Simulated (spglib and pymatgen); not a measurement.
```cif
data_O2STb2
_chemical_formula_sum 'Tb2 S1 O2'
_space_group_name_H-M_alt 'P-3m1'
_space_group_IT_number 164
_space_group_name_Hall '-P 3 2"'
_cell_length_a 3.80964
_cell_length_b 3.80964
_cell_length_c 6.61389
_cell_angle_alpha 90.000
_cell_angle_beta 90.000
_cell_angle_gamma 120.000
loop_
_atom_site_label
_atom_site_type_symbol
_atom_site_symmetry_multiplicity
_atom_site_Wyckoff_symbol
_atom_site_fract_x
_atom_site_fract_y
_atom_site_fract_z
_atom_site_occupancy
Tb1 Tb 2 d 0.33333 0.66667 0.28267 1
S1 S 1 a 0.00000 0.00000 0.00000 1
O1 O 2 d 0.66667 0.33333 0.37090 1
```

**Question.** Do the factor-group analysis of the Γ-point phonons.

**Answer.** Point group -3m, 5 atoms in the primitive cell, 15 modes. Γ = 2A1g + 2Eg + 3A2u + 3Eu. Acoustic: A2u + Eu. IR active: 2A2u + 2Eu. Raman active: 2A1g + 2Eg. Silent: none. (Labels as in phonopy's character tables, standard setting.)

Structure: Materials Project mp-12668, relaxed with DFT. Worked out with spglib and pymatgen to 0.01 Å.
